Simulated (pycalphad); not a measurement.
Computed with pycalphad from the COST 507 light-alloy database (1999), at 1 atm. The database dates from 1999; later assessments differ in places, in temperatures and in the compounds included.

**Question.** How does the equilibrium phase assembly of Sn-82.5Zn (at.%) change on cooling from 900 K to 300 K?

**Answer.** 
```csv
T (K),phases above,phases below
647.6,LIQUID,HCP_ZN + LIQUID
471.7,HCP_ZN + LIQUID,BCT_A5 + HCP_ZN
```
Changes were sought between steps of 20 K, so a narrower field can be missed.

HCP_ZN is hcp (Zn); BCT_A5 is bct (Sn).
